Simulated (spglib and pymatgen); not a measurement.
```cif
data_K12Se8Zn2
_chemical_formula_sum 'K12 Zn2 Se8'
_space_group_name_H-M_alt 'P63mc'
_space_group_IT_number 186
_space_group_name_Hall 'P 6c -2c'
_cell_length_a 10.19337
_cell_length_b 10.19337
_cell_length_c 7.90389
_cell_angle_alpha 90.000
_cell_angle_beta 90.000
_cell_angle_gamma 120.000
loop_
_atom_site_label
_atom_site_type_symbol
_atom_site_symmetry_multiplicity
_atom_site_Wyckoff_symbol
_atom_site_fract_x
_atom_site_fract_y
_atom_site_fract_z
_atom_site_occupancy
K1 K 6 c 0.14732 0.29463 0.04645 1
K2 K 6 c 0.05355 0.52678 0.36554 1
Zn1 Zn 2 b 0.66667 0.33333 0.25023 1
Se1 Se 2 b 0.33333 0.66667 0.07099 1
Se2 Se 6 c 0.39345 0.19673 0.15083 1
```

Question: How many optical modes are there at Γ, of which symmetry, and which show in IR and Raman spectra?

Answer: Point group 6mm, 22 atoms in the primitive cell, 66 modes. Γ = 8A1 + 3A2 + 8B1 + 3B2 + 11E1 + 11E2. Acoustic: A1 + E1. IR active: 7A1 + 10E1. Raman active: 7A1 + 10E1 + 11E2. Silent: 3A2 + 8B1 + 3B2. (Labels as in phonopy's character tables, standard setting.)

The structure is the DFT-relaxed one (GGA, GGA+U or r2SCAN) of Materials Project entry mp-1147626. By spglib and pymatgen, symprec 0.01 Å.
